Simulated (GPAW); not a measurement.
# 1 ML Fe on Ag(001), 3 substrate layers: which magnetic order is lowest

A self-consistent run ends on one state, which hangs on the start. Several orders of 1 ML Fe on Ag(001), 3 substrate layers are started in GPAW and their energies compared.

Method: PBE; plane waves with GPAW's PAW setups, scalar-relativistic, in GPAW 26.7.0.

### Step 1. The structure

The cell holds 4 atoms: 3 Ag and 1 Fe. Its edges and angles: a = 2.889 Å, b = 2.889 Å, c = 19.858 Å, α = 90.0°, β = 90.0°, γ = 90.0°. pseudomorphic film on the substrate's lattice, hard-sphere layer spacings, unrelaxed, 14 A of vacuum. Vacuum lies along c.

### Step 2. Order 1, typed as ferro +

Parallel moments need no larger cell; this start tests for a ferromagnetic state only.

order1.py reads:

```python
import json
import numpy as np
from ase import Atoms
from ase.parallel import paropen, parprint
from gpaw import GPAW

atoms = Atoms(['Ag', 'Ag', 'Ag', 'Fe'],
    cell=[[2.888885, 0.0, 0.0],
         [0.0, 2.888885, 0.0],
         [0.0, 0.0, 19.857838]],
    scaled_positions=[[0.0, 0.0, 0.352506],
         [0.5, 0.5, 0.455374],
         [0.0, 0.0, 0.558243],
         [0.5, 0.5, 0.647494]],
    pbc=True,
    magmoms=[0.0, 0.0, 0.0, 2.8])
atoms.calc = GPAW(mode={'name': 'pw', 'ecut': 500},
    xc='PBE',
    kpts={'size': (12, 12, 1), 'gamma': True},
    occupations={'name': 'fermi-dirac', 'width': 0.05},
    convergence={'density': 1e-05, 'energy': 1e-05},
    maxiter=250,
    symmetry={'tolerance': 1e-4},
    txt='order1.txt')
e = atoms.get_potential_energy(force_consistent=True)
res = {'free_energy': e, 'energy_sigma0': atoms.get_potential_energy(), 'fermi_energy': atoms.calc.get_fermi_level()}
res['moments'] = atoms.get_magnetic_moments().tolist()
res['total'] = atoms.get_magnetic_moment()
parprint('site moments (muB):', np.round(res['moments'], 3))
parprint(f"total moment: {res['total']:.3f} muB")
parprint(f'free energy: {e:.6f} eV')
atoms.calc.write('order1.gpw')
with paropen('results.json', 'w') as f:
    json.dump(res, f)
```

On the command line:

```bash
$ OMP_NUM_THREADS=1 mpirun -n 4 gpaw python order1.py > order1.log
```

Numbers of over 12 decimals in the logs are rounded to 6 here.

The log of the run:

```text
site moments (muB): [-0.004 -0.01   0.009  2.958]
total moment: 3.017 muB
free energy: -15.279603 eV

--- order1.txt ---
Input parameters:
  mode=PW(ecut=500),
  convergence={'density': 1e-05, 'energy': 1e-05},
  kpts=MonkhorstPack(size=(12, 12, 1), gamma=True),
  maxiter=250,
  occupations=Occupations(name='fermi-dirac', width=0.05),
  symmetry=Symmetry(tolerance=0.0001),
  xc=XC(name='PBE')

Diagonalizing LCAO Hamiltonian
Converting LCAO to pw mode
   .------.
  /|      |
 * |      |
 | |      |
 | |      |
 | |      |
 | |      |
 | |      |
 | |      |
 | | Fe   |
 | |      |
 | |      |
 | |      |
 Ag|      |
 | | Ag   |
 | |      |
 | |      |
 | |      |
 Ag|      |
 | |      |
 | |      |
 | |      |
 | |      |
 | |      |
 | .------.
 |/      /
 *------*

Atoms  # Å, Bohr magnetons
|   | symbol |        x |        y |         z |    initial magnetic moments |
|---|--------|----------|----------|-----------|-----------------------------|
| 0 |     Ag | 0.000000 | 0.000000 |  7.000007 | ( 0.0000,  0.0000,  0.0000) |
| 1 |     Ag | 1.444443 | 1.444443 |  9.042743 | ( 0.0000,  0.0000,  0.0000) |
| 2 |     Ag | 0.000000 | 0.000000 | 11.085499 | ( 0.0000,  0.0000,  0.0000) |
| 3 |     Fe | 1.444443 | 1.444443 | 12.857831 | ( 0.0000,  0.0000,  2.8000) |

Unit cell  # Å
| periodic |        x |        y |         z |   lengths |    angles |
|----------|----------|----------|-----------|-----------|-----------|
|      yes | 2.888885 | 0.000000 |  0.000000 |  2.888885 | 90.000000 |
|      yes | 0.000000 | 2.888885 |  0.000000 |  2.888885 | 90.000000 |
|      yes | 0.000000 | 0.000000 | 19.857838 | 19.857838 | 90.000000 |

Number of symmetries: 8

BZ-sampling:
  Number of BZ points: 144
  Number of IBZ points: 28

  Monkhorst-Pack size: [12, 12, 1]
  Monkhorst-Pack shift: [0.041667, 0.041667, 0.0]

K-points  # in reciprocal-cell coordinates
|     |                                coordinates |     weight |
|-----|--------------------------------------------|------------|
|   0 | ( -0.00000000,  -0.00000000,   0.00000000) | 0.00694444 |
|   1 | (  0.08333333,  -0.00000000,   0.00000000) | 0.02777778 |
|   2 | (  0.08333333,   0.08333333,   0.00000000) | 0.02777778 |
|   3 | (  0.16666667,  -0.00000000,   0.00000000) | 0.02777778 |
|   4 | (  0.16666667,   0.08333333,   0.00000000) | 0.05555556 |
|   5 | (  0.16666667,   0.16666667,   0.00000000) | 0.02777778 |
|   6 | (  0.25000000,  -0.00000000,   0.00000000) | 0.02777778 |
|   7 | (  0.25000000,   0.08333333,   0.00000000) | 0.05555556 |
|   8 | (  0.25000000,   0.16666667,   0.00000000) | 0.05555556 |
|   9 | (  0.25000000,   0.25000000,   0.00000000) | 0.02777778 |
| ... |                                            |            |
|  27 | (  0.50000000,   0.50000000,   0.00000000) | 0.00694444 |

Plane wave coefficients: 4241
Cutoff: 500.0 eV

Spin-components: 2 (collinear spins)
Bands:           42
Projectors:      24
Spin-degeneracy: 1
Datatype:        complex128

Parallelization:
  kpt:    4
  domain: 1
  band:   1

Density:
  Valence electrons: 59.0
  Components: 2
  Grid points: [ 15  15 105]
  Charge: 0.0  # |e|

Potential:
  Grid points: [ 15  15 105]

species:
  Ag:
    name:    Silver
    Z:       47.0
    valence: 17
    core:    30
    charge:  0.0  # [|e|]
    compensation charges:
      type: gauss
      rc: 0.40  # [Å]
      lmax: 2
    cutoffs:
      filter: 2.35  # [Å]
      core: 2.19  # [Å]
    projectors
    | kind |    occ | energy [eV] | rcut [Å] |
    |------|--------|-------------|----------|
    |   5s |  1.000 |      -4.401 |    1.286 |
    |   4p |  6.000 |     -58.577 |    1.328 |
    |   5p |  0.000 |      -0.738 |    1.328 |
    |   4d | 10.000 |      -7.446 |    1.180 |
    |    s |        |      22.811 |    1.286 |
    |    d |        |      19.766 |    1.180 |

    Using partial waves for Ag as LCAO basis

  Fe:
    name:    Iron
    Z:       26.0
    valence: 8
    core:    18
    charge:  0.0  # [|e|]
    compensation charges:
      type: gauss
      rc: 0.33  # [Å]
      lmax: 2
    cutoffs:
      filter: 2.06  # [Å]
      core: 2.67  # [Å]
    projectors
    | kind |    occ | energy [eV] | rcut [Å] |
    |------|--------|-------------|----------|
    |   4s |  2.000 |      -5.291 |    1.164 |
    |   4p |  0.000 |      -1.326 |    1.058 |
    |   3d |  6.000 |      -7.505 |    1.058 |
    |    s |        |      21.920 |    1.164 |
    |    p |        |      25.885 |    1.058 |
    |    d |        |      19.706 |    1.058 |

    Using partial waves for Fe as LCAO basis

Reference energy: -468412.933661  # eV

eigensolver:
  PPCG
  Converge bands: occupied
  niter=2

density mixing:
  MSR1-Mixer
  Pratt-step length: 0.05
  Maximum mixing coefficient: 0.75
  Old densities: 10
  SVD Regularization: 0.005
  Good broyden scale: 1.0
  Trust region scale: 1.0
  Backstep threshold: 4.0
  History deletion threshold: 6.0
  Fourier metric: weight=20.0, sigma=0.015

occupation numbers:
  Fermi-Dirac:
    width: 0.0500  # eV

poisson solver:
  ecut: 4000.0  # eV

xc functional:
  name: PBE with 2 nearest neighbor stencil

convergence criteria:
- Maximum integral of absolute [dens]ity change: 1e-05 electrons / valence electron
- Maximum [total energy] change in last 3 cyles: 1e-05 eV / valence electron
- Maximum integral of absolute [eigenst]ate change: 4e-08 eV^2 / valence electron
maximum number of iterations: 250

SCF iterations
|iter     |      energy | eigst |  dens |  magmom |
|---------|-------------|-------|-------|---------|
|iter:   1|       0s |  -19.208912 | -0.24 |       |  +2.8030|
|iter:   2|       3s |  -18.804310 | -1.23 | -0.89 |  +2.7197|
|iter:   3|       6s |  -15.869641 | -1.90 | -0.98 |  +2.7603|
|iter:   4|      10s |  -15.529824 | -2.38 | -1.25 |  +2.7904|
|iter:   5|      13s |  -15.262436 | -2.27 | -1.38 |  +2.8154|
|iter:   6|      17s |  -15.242999 | -2.48 | -1.56 |  +2.8595|
|iter:   7|      20s |  -15.237920 | -2.93 | -1.67 |  +2.9141|
|iter:   8|      23s |  -15.241531 | -3.43 | -1.90 |  +2.9460|
|iter:   9|      27s |  -15.258774 | -3.25 | -2.05 |  +3.0040|
|iter:  10|      30s |  -15.263652 | -3.72 | -2.38 |  +3.0320|
|iter:  11|      34s |  -15.264778 | -4.47 | -2.57 |  +3.0287|
|iter:  12|      37s |  -15.265802 | -4.26 | -2.78 |  +3.0275|
|iter:  13|      40s |  -15.265073 | -4.88 | -2.85 |  +3.0256|
|iter:  14|      44s |  -15.265113 | -5.89 | -3.43 |  +3.0228|
|iter:  15|      47s |  -15.265187c| -6.41 | -3.74 |  +3.0203|
|iter:  16|      51s |  -15.265202c| -6.81 | -3.94 |  +3.0188|
|iter:  17|      54s |  -15.265217c| -7.24 | -4.25 |  +3.0180|
|iter:  18|      57s |  -15.265221c| -7.81c| -4.47 |  +3.0175|
|iter:  19|      59s |  -15.265224c| -7.73c| -4.89 |  +3.0173|
|iter:  20|      61s |  -15.265224c| -8.28c| -5.30c|  +3.0172|

Converged in 20 steps
Energy contributions relative to reference atoms: (reference = -468412.933661)

Energy contributions:
  Kinetic:           6.172237
  Coulomb:          -8.188471
  Zero:              0.519486
  External:          0.000000
  Xc:              -13.754095
  Entropy:          -0.028760
  Spinorbit:         0.000000
  ----------------------------
  Free energy:     -15.279603
  Extrapolated:    -15.265224

dipole moment: (-18.065383, -18.065383, 0.006600)  # |e|*Ang

Total magnetic moment: (0.000000, 0.000000, 3.017204)

Local magnetic moments
|        x |        y |         z |
|----------|----------|-----------|
| 0.000000 | 0.000000 | -0.004342 |  # Ag   0
| 0.000000 | 0.000000 | -0.009618 |  # Ag   1
| 0.000000 | 0.000000 |  0.008843 |  # Ag   2
| 0.000000 | 0.000000 |  2.957966 |  # Fe   3

Fermi level: 0.755
Eigenvalues  # (at kpt = [-0.000, -0.000, 0.000])
| band index |      eig [eV] | occ [0-1] |      eig [eV] | occ [0-1] |
|------------|---------------|-----------|---------------|-----------|
|          0 |       -55.005 |     1.000 |       -54.963 |     1.000 |
|        ... |               |           |               |           |
|         23 |        -2.319 |     1.000 |        -2.293 |     1.000 |
|         24 |        -2.318 |     1.000 |        -2.293 |     1.000 |
|         25 |        -2.318 |     1.000 |        -2.244 |     1.000 |
|         26 |        -2.244 |     1.000 |        -1.987 |     1.000 |
|         27 |        -2.150 |     1.000 |        -0.030 |     1.000 |
|         28 |        -1.653 |     1.000 |         0.640 |     0.909 |
|         29 |        -1.237 |     1.000 |         1.073 |     0.002 |
|         30 |        -1.237 |     1.000 |         1.513 |     0.000 |
|         31 |        -1.046 |     1.000 |         1.513 |     0.000 |
|         32 |         0.597 |     0.960 |         2.311 |     0.000 |
|         33 |         2.211 |     0.000 |         2.410 |     0.000 |
|         34 |         4.820 |     0.000 |         4.806 |     0.000 |
|         35 |         5.107 |     0.000 |         5.129 |     0.000 |
|         36 |         6.671 |     0.000 |         6.705 |     0.000 |
|         37 |         7.852 |     0.000 |         7.940 |     0.000 |
|         38 |        10.387 |     0.000 |        10.434 |     0.000 |
|        ... |               |           |               |           |
|         41 |        11.859 |     0.000 |        11.999 |     0.000 |

No gap
No difference between direct/indirect transitions
```

Wall time 68 s (4 MPI ranks of Arm Neoverse V1, shared host); peak memory 1 GiB.

Spin moment in the augmentation sphere by atom:

```tsv
atom	spin moment in the augmentation sphere (μB)
Ag1	0.00
Ag2	-0.01
Ag3	0.01
Fe4	2.96
```

Read from the output:

```yaml
magnetization: 3.017 μB
final_state: ferromagnetic
```

After 20 cycles the largest moment stands at 2.96 μB.

### Step 3. Run 2 (antiferro q=(1/2,1/2,0) +-)

Another pattern of signs weighs the neighbour shells otherwise.

The cell is doubled to 8 atoms to hold this order. Its mesh is chosen so that both cells sample the same points.

order2.py reads:

```python
import json
import numpy as np
from ase import Atoms
from ase.parallel import paropen, parprint
from gpaw import GPAW

atoms = Atoms(['Ag', 'Ag', 'Ag', 'Ag', 'Ag', 'Ag', 'Fe', 'Fe'],
    cell=[[5.77777, 0.0, 0.0],
         [2.888885, 2.888885, 0.0],
         [0.0, 0.0, 19.857838]],
    scaled_positions=[[0.0, 0.0, 0.352506],
         [0.5, 0.0, 0.352506],
         [0.0, 0.5, 0.455374],
         [0.5, 0.5, 0.455374],
         [0.0, 0.0, 0.558243],
         [0.5, 0.0, 0.558243],
         [0.0, 0.5, 0.647494],
         [0.5, 0.5, 0.647494]],
    pbc=True,
    magmoms=[0.0, 0.0, 0.0, 0.0, 0.0, 0.0, 2.8, -2.8])
atoms.calc = GPAW(mode={'name': 'pw', 'ecut': 500},
    xc='PBE',
    kpts={'size': (6, 12, 1), 'gamma': True},
    occupations={'name': 'fermi-dirac', 'width': 0.05},
    convergence={'density': 1e-05, 'energy': 1e-05},
    maxiter=250,
    symmetry={'tolerance': 1e-4},
    txt='order2.txt')
e = atoms.get_potential_energy(force_consistent=True)
res = {'free_energy': e, 'energy_sigma0': atoms.get_potential_energy(), 'fermi_energy': atoms.calc.get_fermi_level()}
res['moments'] = atoms.get_magnetic_moments().tolist()
res['total'] = atoms.get_magnetic_moment()
parprint('site moments (muB):', np.round(res['moments'], 3))
parprint(f"total moment: {res['total']:.3f} muB")
parprint(f'free energy: {e:.6f} eV')
atoms.calc.write('order2.gpw')
with paropen('results.json', 'w') as f:
    json.dump(res, f)
```

On the command line:

```bash
$ OMP_NUM_THREADS=1 mpirun -n 4 gpaw python order2.py > order2.log
```

The log of the run:

```text
site moments (muB): [-0.     0.     0.003 -0.003 -0.     0.     2.952 -2.952]
total moment: 0.000 muB
free energy: -30.154537 eV

--- order2.txt ---
Input parameters:
  mode=PW(ecut=500),
  convergence={'density': 1e-05, 'energy': 1e-05},
  kpts=MonkhorstPack(size=(6, 12, 1), gamma=True),
  maxiter=250,
  occupations=Occupations(name='fermi-dirac', width=0.05),
  symmetry=Symmetry(tolerance=0.0001),
  xc=XC(name='PBE')

Diagonalizing LCAO Hamiltonian
Converting LCAO to pw mode

           Fe     Fe

       Ag     Ag

           Ag     Ag

       Ag     Ag

Atoms  # Å, Bohr magnetons
|   | symbol |        x |        y |         z |    initial magnetic moments |
|---|--------|----------|----------|-----------|-----------------------------|
| 0 |     Ag | 0.000000 | 0.000000 |  7.000007 | ( 0.0000,  0.0000,  0.0000) |
| 1 |     Ag | 2.888885 | 0.000000 |  7.000007 | ( 0.0000,  0.0000,  0.0000) |
| 2 |     Ag | 1.444443 | 1.444443 |  9.042743 | ( 0.0000,  0.0000,  0.0000) |
| 3 |     Ag | 4.333328 | 1.444443 |  9.042743 | ( 0.0000,  0.0000,  0.0000) |
| 4 |     Ag | 0.000000 | 0.000000 | 11.085499 | ( 0.0000,  0.0000,  0.0000) |
| 5 |     Ag | 2.888885 | 0.000000 | 11.085499 | ( 0.0000,  0.0000,  0.0000) |
| 6 |     Fe | 1.444443 | 1.444443 | 12.857831 | ( 0.0000,  0.0000,  2.8000) |
| 7 |     Fe | 4.333328 | 1.444443 | 12.857831 | ( 0.0000,  0.0000, -2.8000) |

Unit cell  # Å
| periodic |        x |        y |         z |   lengths |    angles |
|----------|----------|----------|-----------|-----------|-----------|
|      yes | 5.777770 | 0.000000 |  0.000000 |  5.777770 | 90.000000 |
|      yes | 2.888885 | 2.888885 |  0.000000 |  4.085500 | 90.000000 |
|      yes | 0.000000 | 0.000000 | 19.857838 | 19.857838 | 45.000000 |

Number of symmetries: 2

BZ-sampling:
  Number of BZ points: 72
  Number of IBZ points: 38

  Monkhorst-Pack size: [6, 12, 1]
  Monkhorst-Pack shift: [0.083333, 0.041667, 0.0]

Plane wave coefficients: 8473
Cutoff: 500.0 eV

Spin-components: 2 (collinear spins)
Bands:           75
Projectors:      48
Spin-degeneracy: 1
Datatype:        complex128

Parallelization:
  kpt:    4
  domain: 1
  band:   1

Density:
  Valence electrons: 118.0
  Components: 2
  Grid points: [ 30  24 105]
  Charge: 0.0  # |e|

Potential:
  Grid points: [ 30  24 105]

[... setups left out ...]
Reference energy: -936825.867322  # eV

eigensolver:
  PPCG
  Converge bands: occupied
  niter=2

density mixing:
  MSR1-Mixer
  Pratt-step length: 0.05
  Maximum mixing coefficient: 0.75
  Old densities: 10
  SVD Regularization: 0.005
  Good broyden scale: 1.0
  Trust region scale: 1.0
  Backstep threshold: 4.0
  History deletion threshold: 6.0
  Fourier metric: weight=20.0, sigma=0.015

occupation numbers:
  Fermi-Dirac:
    width: 0.0500  # eV

poisson solver:
  ecut: 4000.0  # eV

xc functional:
  name: PBE with 2 nearest neighbor stencil

convergence criteria:
- Maximum integral of absolute [dens]ity change: 1e-05 electrons / valence electron
- Maximum [total energy] change in last 3 cyles: 1e-05 eV / valence electron
- Maximum integral of absolute [eigenst]ate change: 4e-08 eV^2 / valence electron
maximum number of iterations: 250

SCF iterations
|iter     |      energy | eigst |  dens |  magmom |
|---------|-------------|-------|-------|---------|
|iter:   1|       0s |  -38.245243 | -0.17 |       |  +0.0000|
|iter:   2|      29s |  -40.756642 | -0.91 | -0.86 |  -0.0000|
|iter:   3|      58s |  -31.322762 | -1.48 | -0.95 |  -0.0000|
|iter:   4|      86s |  -30.908059 | -2.10 | -1.26 |  -0.0000|
|iter:   5|     116s |  -30.156965 | -2.08 | -1.33 |  -0.0000|
|iter:   6|     145s |  -30.031418 | -2.15 | -1.53 |  +0.0000|
|iter:   7|     173s |  -30.025394 | -2.67 | -1.64 |  +0.0000|
|iter:   8|     203s |  -30.037541 | -3.31 | -1.86 |  -0.0000|
|iter:   9|     232s |  -30.082927 | -3.27 | -1.99 |  +0.0000|
|iter:  10|     261s |  -30.114540 | -3.47 | -2.29 |  -0.0000|
|iter:  11|     290s |  -30.120138 | -4.07 | -2.46 |  +0.0000|
|iter:  12|     318s |  -30.123749 | -3.92 | -2.68 |  -0.0000|
|iter:  13|     347s |  -30.122547 | -4.53 | -2.86 |  +0.0000|
|iter:  14|     376s |  -30.123036 | -5.52 | -3.43 |  -0.0000|
|iter:  15|     405s |  -30.123075c| -5.76 | -3.56 |  +0.0000|
|iter:  16|     434s |  -30.123235c| -6.06 | -3.65 |  -0.0000|
|iter:  17|     464s |  -30.123292c| -6.40 | -4.08 |  +0.0005|
|iter:  18|     493s |  -30.123274c| -6.61 | -3.56 |  -0.0000|
|iter:  19|     522s |  -30.123273c| -7.84c| -4.45 |  +0.0000|
|iter:  20|     551s |  -30.123282c| -8.12c| -4.79 |  +0.0000|
|iter:  21|     564s |  -30.123286c| -8.09c| -5.13c|  +0.0000|

Converged in 21 steps
Energy contributions relative to reference atoms: (reference = -936825.867322)

Energy contributions:
  Kinetic:          11.932542
  Coulomb:         -15.947273
  Zero:              1.041598
  External:          0.000000
  Xc:              -27.118903
  Entropy:          -0.062502
  Spinorbit:         0.000000
  ----------------------------
  Free energy:     -30.154537
  Extrapolated:    -30.123286

dipole moment: (-104.294841, -36.138065, -0.002718)  # |e|*Ang

Total magnetic moment: (0.000000, 0.000000, 0.000003)

Local magnetic moments
|        x |        y |         z |
|----------|----------|-----------|
| 0.000000 | 0.000000 | -0.000002 |  # Ag   0
| 0.000000 | 0.000000 |  0.000002 |  # Ag   1
| 0.000000 | 0.000000 |  0.002662 |  # Ag   2
| 0.000000 | 0.000000 | -0.002662 |  # Ag   3
| 0.000000 | 0.000000 | -0.000000 |  # Ag   4
| 0.000000 | 0.000000 |  0.000001 |  # Ag   5
| 0.000000 | 0.000000 |  2.952484 |  # Fe   6
| 0.000000 | 0.000000 | -2.952481 |  # Fe   7

Fermi level: 0.745
Eigenvalues  # (at kpt = [0.000, -0.000, 0.000])
| band index |      eig [eV] | occ [0-1] |      eig [eV] | occ [0-1] |
|------------|---------------|-----------|---------------|-----------|
|          0 |       -55.010 |     1.000 |       -55.010 |     1.000 |
|        ... |               |           |               |           |
|         49 |        -2.008 |     1.000 |        -2.008 |     1.000 |
|         50 |        -1.961 |     1.000 |        -1.961 |     1.000 |
|         51 |        -1.777 |     1.000 |        -1.777 |     1.000 |
|         52 |        -1.730 |     1.000 |        -1.730 |     1.000 |
|         53 |        -1.705 |     1.000 |        -1.705 |     1.000 |
|         54 |        -1.674 |     1.000 |        -1.674 |     1.000 |
|         55 |        -1.673 |     1.000 |        -1.673 |     1.000 |
|         56 |         0.613 |     0.934 |         0.613 |     0.934 |
|         57 |         0.870 |     0.076 |         0.870 |     0.076 |
|         58 |         0.871 |     0.075 |         0.871 |     0.075 |
|         59 |         1.168 |     0.000 |         1.168 |     0.000 |
|         60 |         1.221 |     0.000 |         1.221 |     0.000 |
|         61 |         1.250 |     0.000 |         1.250 |     0.000 |
|         62 |         2.292 |     0.000 |         2.292 |     0.000 |
|         63 |         2.977 |     0.000 |         2.977 |     0.000 |
|         64 |         2.977 |     0.000 |         2.977 |     0.000 |
|        ... |               |           |               |           |
|         74 |         7.888 |     0.000 |         7.888 |     0.000 |

No gap
No difference between direct/indirect transitions
```

Run time: 10 min. Hardware: 4 MPI ranks; peak memory 2.3 GiB.

Spin moment in the augmentation sphere by atom:

```tsv
atom	spin moment in the augmentation sphere (μB)
Ag1	0.00
Ag2	0.00
Ag3	0.00
Ag4	0.00
Ag5	0.00
Ag6	0.00
Fe7	2.95
Fe8	-2.95
```

Read from the output:

```
magnetization : 0 μB
final state   : antiferromagnetic
```

It lies 202 meV a seeded atom over the first start, and its largest moment is 2.95 μB against 2.96 μB.

(Continued in part 2 of 2.)

[Logs and program files are shortened in this print: banners, set-up blocks, solver, clock and traceback lines can be left out without a mark of their own.]

[Logs are printed without paths, hosts, clocks, repeated set-up lines and the standing remarks that a program may print on its own settings, such as how far it seeks lower states.]

[Hosts, paths, dates, database ids (printed as entryN), source tags and the programs' standing remarks are cut or masked in the printed files.]

[Where a cell is said to come from a database of computed structures, the database is the Materials Project.]
